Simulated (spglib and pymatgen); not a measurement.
Space group R-3m, hexagonal axes (No. 166); a = b = 6.137 Å, c = 11.895 Å, α = β = 90.00°, γ = 120.00°

```tsv
atom	site	symmetry	x	y	z
B	18h	.m	0.2064	0.1032	0.1185
B	18h	.m	0.1502	0.3004	0.0279
As	6c	3m	0.0000	0.0000	0.3995
```

Task: List all atoms of the conventional cell.

Result: 42 atoms, in fractional coordinates:

```json
[
 {"atom": "B", "x": "0.1032", "y": "0.2064", "z": "0.8815"},
 {"atom": "B", "x": "0.1032", "y": "0.8968", "z": "0.8815"},
 {"atom": "B", "x": "0.1269", "y": "0.5635", "z": "0.5482"},
 {"atom": "B", "x": "0.2064", "y": "0.1032", "z": "0.1185"},
 {"atom": "B", "x": "0.2301", "y": "0.4603", "z": "0.7852"},
 {"atom": "B", "x": "0.2301", "y": "0.7699", "z": "0.7852"},
 {"atom": "B", "x": "0.4365", "y": "0.5635", "z": "0.5482"},
 {"atom": "B", "x": "0.4365", "y": "0.8731", "z": "0.5482"},
 {"atom": "B", "x": "0.4603", "y": "0.2301", "z": "0.2148"},
 {"atom": "B", "x": "0.5397", "y": "0.7699", "z": "0.7852"},
 {"atom": "B", "x": "0.5635", "y": "0.1269", "z": "0.4518"},
 {"atom": "B", "x": "0.5635", "y": "0.4365", "z": "0.4518"},
 {"atom": "B", "x": "0.7699", "y": "0.2301", "z": "0.2148"},
 {"atom": "B", "x": "0.7699", "y": "0.5397", "z": "0.2148"},
 {"atom": "B", "x": "0.7936", "y": "0.8968", "z": "0.8815"},
 {"atom": "B", "x": "0.8731", "y": "0.4365", "z": "0.4518"},
 {"atom": "B", "x": "0.8968", "y": "0.1032", "z": "0.1185"},
 {"atom": "B", "x": "0.8968", "y": "0.7936", "z": "0.1185"},
 {"atom": "B", "x": "0.0329", "y": "0.5165", "z": "0.6946"},
 {"atom": "B", "x": "0.1502", "y": "0.3004", "z": "0.0279"},
 {"atom": "B", "x": "0.1502", "y": "0.8498", "z": "0.0279"},
 {"atom": "B", "x": "0.1831", "y": "0.3663", "z": "0.6388"},
 {"atom": "B", "x": "0.1831", "y": "0.8169", "z": "0.6388"},
 {"atom": "B", "x": "0.3004", "y": "0.1502", "z": "0.9721"},
 {"atom": "B", "x": "0.3663", "y": "0.1831", "z": "0.3612"},
 {"atom": "B", "x": "0.4835", "y": "0.5165", "z": "0.6946"},
 {"atom": "B", "x": "0.4835", "y": "0.9671", "z": "0.6946"},
 {"atom": "B", "x": "0.5165", "y": "0.0329", "z": "0.3054"},
 {"atom": "B", "x": "0.5165", "y": "0.4835", "z": "0.3054"},
 {"atom": "B", "x": "0.6337", "y": "0.8169", "z": "0.6388"},
 {"atom": "B", "x": "0.6996", "y": "0.8498", "z": "0.0279"},
 {"atom": "B", "x": "0.8169", "y": "0.1831", "z": "0.3612"},
 {"atom": "B", "x": "0.8169", "y": "0.6337", "z": "0.3612"},
 {"atom": "B", "x": "0.8498", "y": "0.1502", "z": "0.9721"},
 {"atom": "B", "x": "0.8498", "y": "0.6996", "z": "0.9721"},
 {"atom": "B", "x": "0.9671", "y": "0.4835", "z": "0.3054"},
 {"atom": "As", "x": "0.0000", "y": "0.0000", "z": "0.3995"},
 {"atom": "As", "x": "0.0000", "y": "0.0000", "z": "0.6005"},
 {"atom": "As", "x": "0.3333", "y": "0.6667", "z": "0.0662"},
 {"atom": "As", "x": "0.3333", "y": "0.6667", "z": "0.2672"},
 {"atom": "As", "x": "0.6667", "y": "0.3333", "z": "0.7328"},
 {"atom": "As", "x": "0.6667", "y": "0.3333", "z": "0.9338"}
]
```

The structure is the DFT-relaxed one (GGA, GGA+U or r2SCAN) of Materials Project entry mp-624. (spglib and pymatgen; tolerance 0.01 Å.)
